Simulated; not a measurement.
Defect: Cl vacancy in Na3InCl6 (P-31c), charge state +1. These are PBE, PAW (plane waves to 420 eV) values and carry that method's errors.

Settings: 80 host sites, the relaxed PBE lattice, the Γ point alone, smearing 0.01 eV, spin-restricted, no image-charge correction. Static, classical nuclei. The charge state is imposed; whether it is stable for some Fermi level was not computed. Forms of the defect that were not tried may lie lower.

Image 5 of the converged band (a nearby Cl atom hops onto the vacant site), 0.41 eV above the start, with the true forces in eV/Å:

```xyz
79
Lattice="14.025 0.000 0.000 -7.012 12.146 0.000 0.000 0.000 12.633" Properties=species:S:1:pos:R:3:forces:R:3 pbc="T T T"
Na    -0.064     4.053     0.493    0.0014   -0.0005   -0.0002
Na    -3.628    10.033     0.676    0.0215    0.0197   -0.0412
Na     7.005     3.857     0.489   -0.0061   -0.0149    0.0049
Na     3.472    10.110     0.485    0.0068   -0.0011    0.0036
Na     3.498     2.116    11.998    0.0008    0.0004    0.0197
Na    -0.058     8.099    12.127   -0.0008   -0.0021   -0.0008
Na    10.530     2.001    12.133   -0.0015    0.0053   -0.0019
Na     7.012     8.082    11.876    0.0070    0.0047    0.0000
Na    -0.014     4.081     5.870   -0.0028    0.0005    0.0059
Na    -3.416    10.346     5.626    0.0405    0.0222    0.0036
Na     7.081     4.086     5.846   -0.0390   -0.0229   -0.0011
Na     3.444    10.173     5.852   -0.0052    0.0033   -0.0006
Na     3.514     2.065     7.060   -0.0069    0.0089   -0.0121
Na    -0.044     8.131     6.845    0.0026   -0.0001    0.0017
Na    10.532     2.024     6.837   -0.0054    0.0029   -0.0001
Na     6.916     8.029     7.013   -0.0081   -0.0105    0.0039
Na    -0.028     0.014     9.476   -0.0033    0.0059   -0.0040
Na    -3.503     6.108     9.446   -0.0025    0.0007   -0.0031
Na     6.974    -0.033     9.528   -0.0017   -0.0007    0.0025
Na     3.469     6.085     9.492    0.0042   -0.0047    0.0048
Na    -0.040     0.068     3.169   -0.0293    0.0419   -0.0074
Na    -3.449     6.049     3.154   -0.0004   -0.0060    0.0014
Na     7.045    -0.042     3.182    0.0005    0.0074   -0.0041
Na     3.345     6.053     3.175   -0.0137   -0.0499    0.0031
In    -0.028     4.058     9.505   -0.0083    0.0177    0.0125
In    -3.555    10.142     9.477    0.0026   -0.0024   -0.0166
In     7.048     4.020     9.488   -0.0205    0.0195    0.0069
In     3.477    10.129     9.473   -0.0099   -0.0014   -0.0079
In     3.583     1.973     3.427   -0.0407   -0.0852   -0.0110
In    -0.031     8.112     3.166    0.0068    0.0003   -0.0029
In    10.516     2.019     3.170    0.0085   -0.0107    0.0001
In     6.874     7.784     2.888   -0.0249   -0.0173   -0.0031
Cl    -1.118     6.366     1.641    0.0020   -0.0036    0.0002
Cl     9.415     0.282     1.651    0.0004   -0.0056    0.0023
Cl     5.664     6.110     1.568    0.0024   -0.0129   -0.0045
Cl     1.089     5.764    11.053    0.0019   -0.0025   -0.0018
Cl    -2.485    11.873    11.036   -0.0021   -0.0003   -0.0050
Cl     8.149     5.747    10.980   -0.0048   -0.0070    0.0049
Cl     4.608    11.822    11.016    0.0016    0.0018    0.0051
Cl     5.323     1.649     1.636    0.0284   -0.0138   -0.0023
Cl     2.044     8.004     1.658    0.0065   -0.0089    0.0093
Cl    12.574     1.912     1.639   -0.0052    0.0056   -0.0021
Cl     8.923     7.700     1.438    0.0099    0.0409    0.0370
Cl    -2.087     4.143    11.003    0.0000   -0.0009    0.0028
Cl    -5.600    10.263    11.024   -0.0027    0.0043    0.0074
Cl     4.988     4.172    11.027    0.0004   -0.0078   -0.0015
Cl     1.433    10.195    11.006    0.0033   -0.0053   -0.0023
Cl     2.438     3.472     1.714   -0.0362   -0.0525    0.0022
Cl    -0.960     9.916     1.636    0.0025    0.0009   -0.0093
Cl     9.548     3.840     1.660   -0.0074    0.0006   -0.0008
Cl     6.146     9.829     1.655    0.0189    0.0160    0.0370
Cl     0.914     2.207    11.024    0.0040   -0.0006   -0.0019
Cl    -2.628     8.315    11.003   -0.0036   -0.0006   -0.0005
Cl     7.966     2.191    11.033    0.0061   -0.0051    0.0008
Cl     4.430     8.284    10.983    0.0074   -0.0017    0.0124
Cl     4.498     4.018     4.673   -0.0145   -0.0996   -0.0528
Cl     0.926     9.923     4.702   -0.0004   -0.0021    0.0009
Cl    11.473     3.841     4.684    0.0066    0.0067   -0.0009
Cl     9.493    11.333     2.960    0.1327    0.2654   -0.0990
Cl    -0.943     2.238     7.963   -0.0094   -0.0011   -0.0014
Cl    -4.515     8.344     7.915   -0.0029    0.0027    0.0034
Cl     6.103     2.204     8.009    0.0031    0.0069    0.0012
Cl     2.558     8.309     7.931    0.0050    0.0003    0.0069
Cl     4.919     0.573     5.028    0.0372   -0.0329    0.0394
Cl     1.063     6.376     4.701   -0.0098    0.0018    0.0012
Cl    11.645     0.277     4.690    0.0018   -0.0004   -0.0051
Cl     8.201     6.701     4.706   -0.0040   -0.0172   -0.0014
Cl    -1.112     5.801     7.974    0.0057   -0.0006    0.0063
Cl    -4.676    11.844     7.917    0.0052   -0.0008   -0.0064
Cl     5.872     5.723     7.951    0.0007   -0.0008    0.0055
Cl     2.380    11.873     7.976    0.0009    0.0027   -0.0002
Cl     1.509     1.939     4.838   -0.0283   -0.0091    0.0444
Cl    -2.093     8.039     4.678   -0.0192    0.0170   -0.0034
Cl     8.469     1.946     4.682    0.0055    0.0005    0.0056
Cl     5.132     8.183     4.650   -0.0288   -0.0148    0.0122
Cl     2.042     4.172     8.007    0.0019    0.0076   -0.0021
Cl    -1.500    10.245     7.967    0.0080   -0.0075    0.0069
Cl     9.078     4.153     7.932   -0.0045    0.0050   -0.0053
Cl     5.550    10.230     7.941    0.0013   -0.0021   -0.0018
```
